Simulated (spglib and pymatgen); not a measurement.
## K$_{2}$BrCl$_{6}$F: a form to analyse

The cell below is in an arbitrary setting: basis, origin, orientation and order of atoms are not standard.

```
CELL_PARAMETERS angstrom
      0.00000     0.00000    10.12390
      0.00000    -5.06195    -5.06195
      5.06195    10.12390     5.06195
ATOMIC_POSITIONS crystal
  Br 0.90377 0.80951 0.28106
  Cl 0.14710 0.29617 0.28106
  Cl 0.66044 0.32285 0.28106
  Cl 0.14710 0.78283 0.76772
  Cl 0.66044 0.80951 0.28106
  Cl 0.66044 0.83619 0.79440
  Cl 0.14710 0.80951 0.28106
  F  0.40377 0.80951 0.28106
  K  0.15377 0.30951 0.78106
  K  0.65377 0.30951 0.78106
```

Question: Find the space group, the conventional cell and the occupied Wyckoff positions.

Answer: Cubic, point group m-3m, Pearson symbol cF40; the primitive cell holds 10 atoms. Sites, in one of the equivalent choices of origin:

Space group Fm-3m (No. 225); a = 10.124 Å, b = 10.124 Å, c = 10.124 Å, α = 90.00°, β = 90.00°, γ = 90.00°

```
atom  site  symmetry       x       y       z
----  ----  --------  ------  ------  ------
K       8c      -43m  0.2500  0.2500  0.2500
Br      4a      m-3m  0.0000  0.0000  0.0000
Cl     24e      4m.m  0.0000  0.0000  0.2433
F       4b      m-3m  0.5000  0.5000  0.5000
```

Structure: Materials Project mp-989591, relaxed with DFT. By spglib and pymatgen, symprec 0.01 Å.
